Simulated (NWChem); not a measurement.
A series in which one site is exchanged, each optimised at PBE0/def2-SVP with NWChem, gas phase unless a solvent is named. All stand in one matching conformer (torsions within 35°), which need not be the lowest. 

A: C=CC(F)F (C₃H₄F₂; site = C)
B: C=C[SiH](F)F (C2H4F2Si; site = Si)
C: [GeH]([F])([F])[CH]=C (C$_{2}$H$_{4}$F$_{2}$Ge; site = Ge)

```
quantity                                              A      B      C
----------------------------------------------------  -  -----  -----
dipole (D), PBE0/def2-SVP                             …   2.28   3.10
orbital gap (eV), PBE0/def2-SVP                       …   7.65   7.70
highest harmonic frequency (cm⁻¹), PBE0/def2-SVP      …   3250   3255
vertical ionisation energy, ΔSCF, PBE0/def2-SVP (eV)  …  10.93  11.02
static polarisability, PBE0/def2-SVPD (bohr³)         …   48.5   52.2
```

Task: Complete the blanks.

Result: 
- dipole (D), PBE0/def2-SVP, A: 1.99
- orbital gap (eV), PBE0/def2-SVP, A: 7.98
- highest harmonic frequency (cm⁻¹), PBE0/def2-SVP, A: 3284
- vertical ionisation energy, ΔSCF, PBE0/def2-SVP (eV), A: 10.76
- static polarisability, PBE0/def2-SVPD (bohr³), A: 39.8
